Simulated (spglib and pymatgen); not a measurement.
An unreduced description of a crystal follows.

```cif
data_Eu2In8
_chemical_formula_sum 'Eu2 In8'
_space_group_name_H-M_alt 'P 1'
_space_group_IT_number 1
_cell_length_a 9.78623
_cell_length_b 12.49785
_cell_length_c 13.72182
_cell_angle_alpha 42.983
_cell_angle_beta 152.814
_cell_angle_gamma 112.781
loop_
_space_group_symop_operation_xyz
  'x, y, z'
loop_
_atom_site_label
_atom_site_type_symbol
_atom_site_fract_x
_atom_site_fract_y
_atom_site_fract_z
_atom_site_occupancy
Eu1 Eu 0.19786 0.20254 0.47602 1
Eu2 Eu 0.79454 0.90734 0.47602 1
In1 In 0.08266 0.48388 0.47602 1
In2 In 0.85617 0.22756 0.47602 1
In3 In 0.90974 0.62600 0.47602 1
In4 In 0.13623 0.88232 0.47602 1
In5 In 0.40130 0.61969 0.47602 1
In6 In 0.43811 0.88152 0.47602 1
In7 In 0.59110 0.49019 0.47602 1
In8 In 0.55429 0.22836 0.47602 1
```

Q: Find the space group, the conventional cell and the occupied Wyckoff positions.

A: Monoclinic, point group 2/m, Pearson symbol mS20; the primitive cell holds 10 atoms. Sites, in one of the equivalent choices of origin:

Space group C2/m (No. 12); a = 12.498 Å, b = 4.944 Å, c = 9.786 Å, α = γ = 90.00°, β = 112.78°

| atom | site | symmetry | x | y | z |
|---|---|---|---|---|---|
| Eu | 4i | m | 0.1476 | 0.0000 | 0.7017 |
| In | 4i | m | 0.4352 | 0.0000 | 0.0949 |
| In | 4i | m | 0.1726 | 0.0000 | 0.3600 |
| In | 4i | m | 0.0711 | 0.5000 | 0.4135 |
| In | 4i | m | 0.1734 | 0.0000 | 0.0581 |

The structure is the DFT-relaxed one (GGA, GGA+U or r2SCAN) of Materials Project entry mp-638253. By spglib and pymatgen, symprec 0.01 Å.
